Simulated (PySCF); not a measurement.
Gas-phase reaction: 3 CH₃SiHCl₂ + 5 CH₂ → 2 (CH₃)₃SiCl + CCl₄ + H₂CSiH₂

Computed with PySCF (xtb for GFN2) and rigid-rotor harmonic-oscillator thermochemistry at 1 bar. † marks an energy on the PBE0/def2-TZVP geometry and frequencies; other levels use their own. MP2 freezes the core. Open shells (unrestricted): CH₂ (multiplicity 3); the rest are closed-shell singlets. GFN2 has no spin-polarisation term. H₂CSiH₂: computed as isolated molecules; such fragments, hydroxides, amides, oligomers or adducts are transient or little studied in the gas. MP2 isn't extrapolated to the basis-set limit.

ωB97M-V/def2-TZVP† gives ΔH°(298 K) = -1390 kJ.

Problem. What do MP2/def2-TZVPP†, GFN2-xTB, PBE0/def2-SVP† give?

Solution. MP2/def2-TZVPP†: -1379 kJ; GFN2-xTB: -2061 kJ; PBE0/def2-SVP†: -1360 kJ. For scale, ΔH°(298 K) is -1390 kJ at this level, -1416 kJ at ωB97X-V/def2-TZVP†, and runs from -2061 to -569 kJ over the 18 levels computed.
